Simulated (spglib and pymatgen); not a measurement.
**SmBe13: one structure**

An unreduced description of a crystal follows.

```cif
data_Be26Sm2
_chemical_formula_sum 'Be26 Sm2'
_space_group_name_H-M_alt 'P 1'
_space_group_IT_number 1
_cell_length_a 7.26786
_cell_length_b 7.26786
_cell_length_c 7.26786
_cell_angle_alpha 120.000
_cell_angle_beta 120.000
_cell_angle_gamma 90.000
loop_
_space_group_symop_operation_xyz
  'x, y, z'
loop_
_atom_site_label
_atom_site_type_symbol
_atom_site_fract_x
_atom_site_fract_y
_atom_site_fract_z
_atom_site_occupancy
Be1 Be 0.76148 0.44769 0.47248 1
Be2 Be 0.76148 0.32251 0.69872 1
Be3 Be 0.97265 0.88510 0.47248 1
Be4 Be 0.76148 0.67393 0.82390 1
Be5 Be 0.68382 0.94769 0.47248 1
Be6 Be 0.26148 0.17393 0.69872 1
Be7 Be 0.41006 0.09627 0.47248 1
Be8 Be 0.91006 0.17393 0.47248 1
Be9 Be 0.53524 0.44769 0.82390 1
Be10 Be 0.41006 0.32251 0.12106 1
Be11 Be 0.26148 0.94769 0.82390 1
Be12 Be 0.03524 0.59627 0.47248 1
Be13 Be 0.68382 0.59627 0.24624 1
Be14 Be 0.18382 0.09627 0.12106 1
Be15 Be 0.91006 0.82251 0.69872 1
Be16 Be 0.18382 0.32251 0.47248 1
Be17 Be 0.03524 0.94769 0.24624 1
Be18 Be 0.26148 0.82251 0.47248 1
Be19 Be 0.53524 0.67393 0.47248 1
Be20 Be 0.91006 0.59627 0.12106 1
Be21 Be 0.68382 0.82251 0.12106 1
Be22 Be 0.53524 0.09627 0.24624 1
Be23 Be 0.47265 0.38510 0.47248 1
Be24 Be 0.41006 0.67393 0.69872 1
Be25 Be 0.18382 0.44769 0.24624 1
Be26 Be 0.03524 0.17393 0.82390 1
Sm1 Sm 0.22265 0.63510 0.97248 1
Sm2 Sm 0.72265 0.13510 0.97248 1
```

Problem. Find the space group, the conventional cell and the occupied Wyckoff positions.

Solution. Cubic, point group m-3m, Pearson symbol cF112; the primitive cell holds 28 atoms. Sites, in one of the equivalent choices of origin:

Space group Fm-3c (No. 226); a = 10.2783 Å, b = 10.2783 Å, c = 10.2783 Å, α = 90.00°, β = 90.00°, γ = 90.00°

```tsv
atom	site	symmetry	x	y	z
Sm	8a	432	0.2500	0.2500	0.2500
Be	8b	m-3.	0.0000	0.0000	0.0000
Be	96i	m..	0.0000	0.1131	0.1757
```

Coordinates from mp-1208596 of the Materials Project (computed, not measured). Analysis: spglib and pymatgen, 0.01 Å.
